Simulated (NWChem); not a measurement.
|  | SMILES | formula | geometry optimised at |
|---|---|---|---|
| A | OBO | H3BO2 | PBE0/def2-SVP |
| B | O=C1CC[SiH2]1 | C3H6OSi | B3LYP/6-31G* (spherical d) |
| C | FC(F)(Cl)Br | CBrClF2 | B3LYP/6-31G* (spherical d) |
| D | [W]([OH])(=[S])([F])=[NH] | WNH2SOF | PBE0/def2-SVP |

Q: Rank by dipole moment, lowest first, as NWChem gives it at B3LYP/def2-SVP; def2 core potentials past Kr. Flexible species stand in one conformer each, which need not be the lowest.

A: C (0.37 D), A (1.63 D), B (2.59 D), D (3.61 D)
